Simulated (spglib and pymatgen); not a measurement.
Simulated powder pattern, Cu Kα, λ = 1.54184 Å (kinematic, ideal powder, no thermal factors, no anomalous dispersion; the 14 strongest lines at most, above 1 %, up to 2θ = 90°):

| 2θ (°) | I/Imax (%) |
|---|---|
| 21.12 | 34 |
| 29.86 | 99 |
| 30.24 | 30 |
| 37.50 | 33 |
| 43.01 | 69 |
| 48.14 | 46 |
| 48.65 | 34 |
| 53.00 | 35 |
| 53.24 | 100 |
| 53.95 | 35 |
| 85.94 | 19 |
| 86.13 | 23 |
| 86.70 | 17 |
| 87.66 | 21 |

Question: To which candidate does the pattern belong?
(A) Ni3Se4, C2/m (No. 12), a = 12.0427 Å, b = 3.6280 Å, c = 6.1442 Å, α = γ = 90.00°, β = 119.99°
(B) NiSe, R3m, hexagonal axes (No. 160), a = b = 9.9459 Å, c = 3.3160 Å, α = β = 90.00°, γ = 120.00°
(C) Ni3Se2, R32, hexagonal axes (No. 155), a = b = 5.9849 Å, c = 7.1958 Å, α = β = 90.00°, γ = 120.00°
(D) ZnSe, F-43m (No. 216), a = b = c = 5.6649 Å, α = β = γ = 90.00°

Answer: C, Ni3Se2, R32, hexagonal axes (No. 155), a = b = 5.9849 Å, c = 7.1958 Å, α = β = 90.00°, γ = 120.00°

Other candidates: NiSe, DFT-relaxed, Materials Project mp-15651; Ni3Se4, DFT-relaxed, Materials Project mp-573; ZnSe, DFT-relaxed, Materials Project mp-1190.

Structure: Materials Project mp-2056, relaxed with DFT. Analysis: spglib and pymatgen, 0.01 Å.
